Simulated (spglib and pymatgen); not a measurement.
**BaYCuSe$_{3}$: one structure**

Here is the system:

```yaml
crystal:
  lattice:
    - [2.09580, -7.07260, 0.00000]
    - [2.09580, 7.07260, 0.00000]
    - [0.00000, 0.00000, 10.70069]
  atoms:
    - { symbol: Ba, position: [0.25254, 0.74746, 0.25000] }
    - { symbol: Ba, position: [0.74746, 0.25254, 0.75000] }
    - { symbol: Y, position: [0.00000, 0.00000, 0.50000] }
    - { symbol: Y, position: [0.00000, 0.00000, 0.00000] }
    - { symbol: Cu, position: [0.53299, 0.46701, 0.25000] }
    - { symbol: Cu, position: [0.46701, 0.53299, 0.75000] }
    - { symbol: Se, position: [0.63395, 0.36605, 0.43948] }
    - { symbol: Se, position: [0.36605, 0.63395, 0.56052] }
    - { symbol: Se, position: [0.36605, 0.63395, 0.93948] }
    - { symbol: Se, position: [0.63395, 0.36605, 0.06052] }
    - { symbol: Se, position: [0.93142, 0.06858, 0.25000] }
    - { symbol: Se, position: [0.06858, 0.93142, 0.75000] }
```

Task: What is the symmetry of this crystal? Give space group, standard cell and sites.

Result: Orthorhombic, point group mmm, Pearson symbol oS24; the primitive cell holds 12 atoms. Sites, in one of the equivalent choices of origin:

Space group Cmcm (No. 63); a = 4.192 Å, b = 14.145 Å, c = 10.701 Å, α = 90.00°, β = 90.00°, γ = 90.00°

```tsv
atom	site	symmetry	x	y	z
Ba	4c	m2m	0.0000	0.2525	0.2500
Y	4a	2/m..	0.0000	0.0000	0.0000
Cu	4c	m2m	0.0000	0.5330	0.2500
Se	8f	m..	0.0000	0.6340	0.0605
Se	4c	m2m	0.0000	0.0686	0.7500
```

Structure: Materials Project mp-1101801, relaxed with DFT. Analysis: spglib and pymatgen, 0.01 Å.
